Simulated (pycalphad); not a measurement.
# Phase fractions of Zn-0.52Sn (at.%)

All values are pycalphad results on the COST 507 light-alloy database (1999) (1 atm), not direct measurements. The data set is of 1999 and partly superseded. Phase fractions are per mole of atoms.

```csv
T (°C),LIQUID,HCP_ZN,BCT_A5
427,1.000,-,-
402,0.104,0.896,-
377,0.021,0.979,-
352,0.008,0.992,-
327,0.006,0.994,-
302,0.006,0.994,-
277,0.006,0.994,-
252,0.006,0.994,-
227,0.006,0.994,-
202,0.005,0.995,-
177,-,0.995,0.005
152,-,0.995,0.005
127,-,0.995,0.005
102,-,0.995,0.005
77,-,0.995,0.005
52,-,0.995,0.005
27,-,0.995,0.005
```

HCP_ZN is hcp (Zn); BCT_A5 is bct (Sn).
